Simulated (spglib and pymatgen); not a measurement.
## TmB2Os in Pnma

Space group Pnma (No. 62); a = 5.8419 Å, b = 5.2799 Å, c = 6.3276 Å, α = β = γ = 90.00°

```csv
atom,site,symmetry,x,y,z
Tm,4c,.m.,0.0106,0.2500,0.3342
B,8d,1,0.1385,0.5814,0.0379
Os,4c,.m.,0.1768,0.2500,0.8177
```

The cell is strained by +3 % along [010]; perpendicular directions and fractional coordinates are kept.

Task: What space group results, and how do the sites split?

Result: Orthorhombic, point group mmm (order 8, from 8), Pearson symbol oP16. Sites in one of the equivalent settings:

Space group Pnma (No. 62); a = 5.842 Å, b = 5.438 Å, c = 6.328 Å, α = 90.00°, β = 90.00°, γ = 90.00°

```tsv
atom	site	symmetry	x	y	z
Tm	4c	.m.	0.0106	0.2500	0.3342
B	8d	1	0.1385	0.5814	0.0379
Os	4c	.m.	0.1768	0.2500	0.8177
```

Coordinates from mp-1188249 of the Materials Project (computed, not measured). Worked out with spglib and pymatgen to 0.01 Å.
